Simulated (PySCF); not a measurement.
Gas-phase reaction: 3 SiO2 + 3 SiH4 = 2 (H2SiO)3

Method: PySCF energies plus ideal-gas RRHO corrections (1 bar). † marks an energy on the PBE0/def2-TZVP geometry and frequencies; other levels use their own. MP2 freezes the core. 6-31G* has spherical d functions here. All species are closed-shell singlets. (H2SiO)3: computed as isolated molecules; such fragments, hydroxides, amides, oligomers or adducts are transient or little studied in the gas. MP2 isn't extrapolated to the basis-set limit; its ΔH°(298 K) is -1547.7 kJ in def2-SVP and -1613.6 kJ in def2-TZVPP. The harmonic model lacks anharmonicity and excited electronic states, which grow with temperature; levels with a mode under 35 cm⁻¹ are left out. Soft modes under 120 cm⁻¹ make the harmonic entropy rough for (H2SiO)3.

ΔH° and ΔS° at 298 K: HF/6-31G* -1824 kJ, -612 J/K; M06-2X/def2-TZVP† -1774 kJ, -605 J/K; MP2/def2-TZVPP† -1614 kJ, -605 J/K; PBE0/def2-SVP† -1635 kJ, -605 J/K; PBE0/def2-TZVP -1640 kJ, -605 J/K.

Task: With the heat capacities included, give log10 K (1 bar) at 500, 600, 1000, 1200, 1800 K from HF/6-31G*, M06-2X/def2-TZVP†, MP2/def2-TZVPP†, PBE0/def2-SVP†, PBE0/def2-TZVP.

Result: 
```
T (K)  HF/6-31G*  M06-2X/def2-TZVP†  MP2/def2-TZVPP†  PBE0/def2-SVP†  PBE0/def2-TZVP
-----  ---------  -----------------  ---------------  --------------  --------------
500        158.6              153.7            137.0           139.2           139.7
600        126.9              122.8            108.9           110.8           111.2
1000        63.7               61.5             53.1            54.2            54.5
1200        48.0               46.2             39.3            40.2            40.4
1800        22.1               21.2             16.5            17.1            17.3
```
